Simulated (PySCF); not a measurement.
Gas-phase reaction: 2 GeHCl3 + 4 H = Ge2H6 + 3 Cl2

Method: PySCF energies plus ideal-gas RRHO corrections (1 bar). † marks an energy on the PBE0/def2-TZVP geometry and frequencies; other levels use their own. MP2 freezes the core. 6-31G* has spherical d functions here. Open shells (unrestricted): H (multiplicity 2); the rest are closed-shell singlets. Ge: all electrons, no relativistic terms. MP2 isn't extrapolated to the basis-set limit.

r2SCAN/def2-TZVP† gives ΔH°(298 K) = 39 kJ.

### Question
What do MP2/def2-SVP†, PBE0/def2-SVP†, HF/6-31G* give?

### Answer
MP2/def2-SVP†: 190 kJ; PBE0/def2-SVP†: 87 kJ; HF/6-31G*: 293 kJ. For scale, ΔH°(298 K) is 39 kJ at this level, 15 kJ at ωB97M-V/def2-TZVP†, and runs from -83 to 293 kJ over the 19 levels computed.
